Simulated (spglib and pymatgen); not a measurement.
An unreduced description of a crystal follows.

```
BaSrPrSbO6
1.0
    0.05819     0.03939    -8.59702
   -6.14027     6.05801     8.59702
   -0.06610     6.05801     8.59702
Ba O Pr Sb Sr
2 12 2 2 2
Cartesian
 -4.08411   6.12925   7.16854
 -4.11539   5.87335   2.86831
 -0.71367   5.77785   7.34220
 -5.31681   7.46366   4.70721
 -1.41167   6.22475   2.69465
 -5.58015   7.20242   9.55765
 -2.25221   7.61858   8.95500
 -6.01340  10.44202   9.67887
 -5.75416  10.21292  13.23804
 -2.61936   4.80018   0.47920
 -2.88270   4.53894   5.32964
 -4.61206   9.01536   6.98886
 -3.65355   9.04525  11.64501
 -2.51145   7.84769   5.39583
 -4.13280   9.03030   9.31693
 -1.06267   6.00130   5.01842
 -4.10371   9.05000   5.01842
 -1.03357   6.02099   0.71991
 -1.00125   2.76743   2.84768
 -1.05799   3.17716  -1.40785
```

Reduce this cell to its standard setting and name the space group.

Triclinic, point group -1, Pearson symbol aP20; the primitive cell holds 20 atoms. Sites, in one of the equivalent choices of origin:

Space group P-1 (No. 2); a = 6.074 Å, b = 6.097 Å, c = 8.597 Å, α = 90.26°, β = 90.39°, γ = 90.07°

```
atom  site  symmetry       x       y       z
----  ----  --------  ------  ------  ------
Ba      2i         1  0.5050  0.5226  0.2501
Sr      2i         1  0.9930  0.0320  0.2525
Pr      1c        -1  0.0000  0.5000  0.0000
Pr      1f        -1  0.5000  0.0000  0.5000
Sb      1d        -1  0.5000  0.0000  0.0000
Sb      1g        -1  0.0000  0.5000  0.5000
O       2i         1  0.2377  0.1969  0.9561
O       2i         1  0.2616  0.7004  0.5280
O       2i         1  0.7004  0.2604  0.0362
O       2i         1  0.1911  0.2318  0.5421
O       2i         1  0.5815  0.0042  0.7708
O       2i         1  0.0600  0.4651  0.2703
```

Structure: Materials Project mp-1519366, relaxed with DFT. Worked out with spglib and pymatgen to 0.01 Å.
